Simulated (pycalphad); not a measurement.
CALPHAD calculation (pycalphad, COST 507 light-alloy database (1999)), 1 atm. The data set is of 1999 and partly superseded. Diffusion is slow at the low end, where real alloys seldom reach equilibrium.

Molar enthalpy of Mg-95.4Zn (at.%) in equilibrium (SER reference):

```
T (K)  H (kJ/mol)            phases
-----  ----------  ----------------
1150        31.40            LIQUID
1110        30.13            LIQUID
1070        28.85            LIQUID
1030        27.57            LIQUID
990         26.29            LIQUID
950         25.00            LIQUID
910         23.70            LIQUID
870         22.40            LIQUID
830         21.09            LIQUID
790         19.79            LIQUID
750         18.47            LIQUID
710         17.16            LIQUID
670         15.84            LIQUID
630          7.33  HCP_ZN + MG2ZN11
590          6.15  HCP_ZN + MG2ZN11
550          5.01  HCP_ZN + MG2ZN11
510          3.90  HCP_ZN + MG2ZN11
470          2.80  HCP_ZN + MG2ZN11
430          1.73  HCP_ZN + MG2ZN11
390          0.67  HCP_ZN + MG2ZN11
350         -0.37  HCP_ZN + MG2ZN11
```

Cooling from 670 K to 630 K, across the freezing range, releases 8.5 kJ/mol, or 134 J/g. The slope is 33 J/(mol K) in the liquid and 29 J/(mol K) just below the solidus, where it includes any heat of precipitation. Liquidus 662 K, solidus 640 K. Changes were sought between steps of 40 K, so a narrower field can be missed.

Database names, with the compositions (at.%) that they take in these runs: MG2ZN11: Zn 85 Mg 15. HCP_ZN is hcp (Zn).
